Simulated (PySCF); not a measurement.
C2H4BF3. Atoms are numbered in the order given.

```xyz
10

B      0.6838    -0.3890     0.9551
C     -0.0744    -0.1290    -0.4308
F     -1.1443     0.6904    -0.3488
F     -0.4991    -1.2570    -1.0358
F      0.8173     0.4710    -1.2649
H      1.4667    -1.3062     0.9532
C      0.3800     0.4873     2.1879
H     -0.0443     1.4755     1.9569
H      1.1948     0.5615     2.9216
H     -0.4349    -0.0752     2.6968
```
Charge 0, spin multiplicity 1.

Geometry optimised at r2SCAN-D4/def2-SVP. The structure was generated by enumeration, and PubChem lists no compound with its InChIKey, so it may never have been made.

Computed with PBE/def2-TZVP in PySCF.

Atomic charges (e):

```json
[
 {"atom": "B1", "Mulliken": "-0.09", "IAO": "0.16"},
 {"atom": "C2", "Mulliken": "0.41", "IAO": "0.66"},
 {"atom": "F3", "Mulliken": "-0.15", "IAO": "-0.27"},
 {"atom": "F4", "Mulliken": "-0.14", "IAO": "-0.26"},
 {"atom": "F5", "Mulliken": "-0.14", "IAO": "-0.26"},
 {"atom": "H6", "Mulliken": "0.04", "IAO": "0.03"},
 {"atom": "C7", "Mulliken": "-0.40", "IAO": "-0.58"},
 {"atom": "H8", "Mulliken": "0.15", "IAO": "0.17"},
 {"atom": "H9", "Mulliken": "0.15", "IAO": "0.17"},
 {"atom": "H10", "Mulliken": "0.16", "IAO": "0.20"}
]
```

Problem. Give the Mayer and Wiberg (Löwdin basis) orders of the bonds. (An estimate is asked for; the answer gives what the named calculation found.)

Solution. 
```tsv
bond	Mayer	Wiberg
B1–C2	0.97	1.08
C2–F3	1.13	1.74
C2–F4	1.13	1.75
C2–F5	1.09	1.71
B1–H6	0.98	0.86
B1–C7	1.11	1.45
C7–H8	0.94	0.85
C7–H9	0.95	0.86
C7–H10	0.89	0.79
```
